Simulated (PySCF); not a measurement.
Gas-phase reaction: 2 SnH₂ + 3 Cl₂ → 2 SnHCl₃ + 2 H

Computed with PySCF and rigid-rotor harmonic-oscillator thermochemistry at 1 bar. † marks an energy on the PBE0/def2-TZVP geometry and frequencies. MP2 and CCSD(T) freeze the core. Open shells (unrestricted): H (multiplicity 2); the rest are closed-shell singlets. B3LYP is the form with VWN-RPA correlation. Sn: scalar-relativistic def2 core potential, no spin-orbit coupling. SnH₂, SnHCl₃: computed as isolated molecules; such fragments, hydroxides, amides, oligomers or adducts are transient or little studied in the gas. MP2 isn't extrapolated to the basis-set limit; its ΔH°(298 K) is -874.8 kJ in def2-SVP and -809.7 kJ in def2-TZVPP. CCSD(T) isn't extrapolated to the basis-set limit; its ΔH°(298 K) is -763.6 kJ in def2-SVP and -726.4 kJ in def2-TZVPP. The harmonic model lacks anharmonicity and excited electronic states, which grow with temperature; levels with a mode under 35 cm⁻¹ are left out. Soft modes under 120 cm⁻¹ make the harmonic entropy rough for SnHCl₃.

ΔH° and ΔS° at 298 K: B3LYP/def2-TZVP† -640 kJ, -207 J/K; BLYP/def2-TZVP† -586 kJ, -207 J/K; CCSD(T)/def2-SVP† -764 kJ, -207 J/K; MP2/def2-TZVPP† -810 kJ, -207 J/K; PBE0/def2-QZVP† -722 kJ, -207 J/K.

Task: With the heat capacities included, give log10 K (1 bar) at 800, 1000, 1200, 1800, 2000 K from B3LYP/def2-TZVP†, BLYP/def2-TZVP†, CCSD(T)/def2-SVP†, MP2/def2-TZVPP†, PBE0/def2-QZVP†.

Result: 
```
T (K)  B3LYP/def2-TZVP†  BLYP/def2-TZVP†  CCSD(T)/def2-SVP†  MP2/def2-TZVPP†  PBE0/def2-QZVP†
-----  ----------------  ---------------  -----------------  ---------------  ---------------
800                31.7             28.2               39.8             42.8             37.1
1000               23.7             20.9               30.2             32.6             28.0
1200               18.4             16.0               23.8             25.8             22.0
1800                9.7              8.1               13.3             14.6             12.1
2000                8.0              6.6               11.3             12.5             10.2
```
